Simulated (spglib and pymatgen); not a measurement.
## Hg in P-1

```cif
data_Hg3
_chemical_formula_sum 'Hg3'
_space_group_name_H-M_alt 'P-1'
_space_group_IT_number 2
_space_group_name_Hall '-P 1'
_cell_length_a 3.32056
_cell_length_b 3.41025
_cell_length_c 8.29549
_cell_angle_alpha 95.858
_cell_angle_beta 96.634
_cell_angle_gamma 115.574
loop_
_atom_site_label
_atom_site_type_symbol
_atom_site_symmetry_multiplicity
_atom_site_Wyckoff_symbol
_atom_site_fract_x
_atom_site_fract_y
_atom_site_fract_z
_atom_site_occupancy
Hg1 Hg 2 i 0.41393 0.25858 0.66474 1
Hg2 Hg 1 a 0.00000 0.00000 0.00000 1
```

Q: Describe the stacking of atomic layers parallel to (100) and the surface mesh of an ideal cut.

A: Surface mesh 3.410 Å × 8.295 Å, angle 95.9°, area 28.14 Å². The stacking repeats (up to a lateral shift) every 2.947 Å. Layers (atoms within 0.1 Å grouped), per mesh:

| layer | height (Å) | atoms | gap to next (Å) |
|---|---|---|---|
| 1 | 0.00 | Hg | 0.51 |
| 2 | 0.51 | Hg | 1.22 |
| 3 | 1.73 | Hg | 1.22 |

Structure: Materials Project mp-569360, relaxed with DFT. By spglib and pymatgen, symprec 0.01 Å.
